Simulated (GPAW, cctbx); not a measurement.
# YHg2: what bonding does to one electron reflection, worked out

YHg2, P6/mmm (no. 191), a = 5.0009 Å, b = 5.0009 Å, c = 3.3256 Å, α = 90.00°, β = 90.00°, γ = 120.00°.

| atom | mult. | x | y | z |
| --- | --- | --- | --- | --- |
| Hg1 | 2 | 1/3 | 2/3 | 1/2 |
| Y1 | 1 | 0 | 0 | 0 |

The structure was built from the AlB2 structure type, with a starting volume within about 10 % of a database entry's, and then relaxed; it need not be the stable form.

A DFT run (GPAW, PBE, 450 eV, 7×6×6 k-points (along the axes of the calculation cell), Fermi–Dirac width 0.1 eV) gives the static X-ray structure factor of 100 as 40.135 e for the conventional cell; superposed free atoms give 40.289 e. **Problem.** Find the Fourier component V of the crystal potential and the two-beam extinction distance at 200 kV in both cases.

## 1. Geometry

The cell volume is Ω = 72.03 Å³ and d(100) = 4.3309 Å, so g = 1/d = 0.2309 Å⁻¹.

## 2. The nuclei

Electrons feel nuclei as well as electrons, so the nuclear charges are summed with the same phases.

Phase sums Σ exp(2πi h·x), turned so that the total is real and positive: Hg +1.000, Y -1.000. Then F_Z = 80 × (+1.000) + 39 × (-1.000) = 41.00 e. The electron term has the same sign for this reflection.

## 3. Mott–Bethe

Poisson's equation, term by term, gives V = (e/4πε₀)(F_Z − F)/(πΩg²), with e/4πε₀ = 14.3996 V Å.

The prefactor is 14.3996 × 4.3309²/(π × 72.03) = 1.19360 V per electron. Free atoms: (41.00 − 40.289) × 1.19360 = 0.848 V. Crystal: (41.00 − 40.135) × 1.19360 = 1.032 V. F changes by -0.38 % and V by +21.7 %: the same 0.15 e is measured against F_Z − F = 0.7 e in place of F = 40.3 e.

## 4. Extinction distance

In the two-beam case ξ = 1/(λU) with U = 2γm₀eV/h², that is ξ = 150.41 V Å²/(γλV).

At 200 kV, λ = 0.02508 Å and γ = 1.3914. Free atoms: ξ = 5081 Å. Crystal: ξ = 4176 Å. The thickness fringes go as sin²(πt/ξ), so the two patterns slip by a quarter of a period when t|1/ξ₁ − 1/ξ₀| = 1/4, at t ≈ 586 nm. Thermal motion, absorption and many-beam coupling, left out here, change a real pattern.

## 5. Answer

V(100) is 1.03 V against 0.85 V, and ξ is 4176 against 5081 Å. Limits: static atoms, two beams.

Wall times of the underlying runs (YHg2), all on 1 thread of Intel Xeon at 2.80GHz (Skylake/Cascade Lake), shared host:

| program | run | level | atoms | k-mesh | cutoff | wall time |
| --- | --- | --- | --- | --- | --- | --- |
| GPAW | relaxation | PBE | 3 | 5×5×4 | 570 eV | 7.2 min |
| GPAW | SCF and density | PBE | 3 | 7×6×6 | 450 eV | 49 s |
| cctbx | structure factors | – | – | – | – | 0.56 s |

Each time is that of one step. Some steps read the files of earlier runs, which need not all be listed here.
